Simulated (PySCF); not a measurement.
Gas-phase reaction: 3 Sb(CH3)3 → 3 SbH3 + 3 CH4 + 2 C3H3 (propargyl)

Method: PySCF energies plus ideal-gas RRHO corrections (1 bar). † marks an energy on the PBE0/def2-TZVP geometry and frequencies. MP2 freezes the core. Open shells (unrestricted): C3H3 (propargyl) (multiplicity 2); the rest are closed-shell singlets. Sb: scalar-relativistic def2 core potential, no spin-orbit coupling. MP2 isn't extrapolated to the basis-set limit. Warning, spin contamination: C3H3 (propargyl) (MP2/def2-SVP†, MP2/def2-TZVPP†).

ωB97X-V/def2-TZVP† gives ΔH°(298 K) = 828 kJ.

### Question
What do ωB97M-V/def2-TZVP†, MP2/def2-TZVPP†, MP2/def2-SVP† give?

### Answer
ωB97M-V/def2-TZVP†: 806 kJ; MP2/def2-TZVPP†: 959 kJ; MP2/def2-SVP†: 827 kJ. For scale, ΔH°(298 K) is 828 kJ at this level, 806 kJ at ωB97M-V/def2-TZVP†, and runs from 529 to 959 kJ over the 16 levels computed.
